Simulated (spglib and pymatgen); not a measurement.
## CeSbSe in Pnma

Space group Pnma (No. 62); a = 18.241 Å, b = 4.245 Å, c = 4.241 Å, α = 90.00°, β = 90.00°, γ = 90.00°

```tsv
atom	site	symmetry	x	y	z
Ce	4c	.m.	0.1481	0.7500	0.2437
Sb	4c	.m.	0.0001	0.2500	0.2594
Se	4c	.m.	0.1853	0.2500	0.7439
```

Do the factor-group analysis of the Γ-point phonons.

Point group mmm, 12 atoms in the primitive cell, 36 modes. Γ = 6Ag + 3B1g + 6B2g + 3B3g + 3Au + 6B1u + 3B2u + 6B3u. Acoustic: B1u + B2u + B3u. IR active: 5B1u + 2B2u + 5B3u. Raman active: 6Ag + 3B1g + 6B2g + 3B3g. Silent: 3Au. (Labels as in phonopy's character tables, standard setting.)

Coordinates from mp-1103153 of the Materials Project (computed, not measured). By spglib and pymatgen, symprec 0.01 Å.
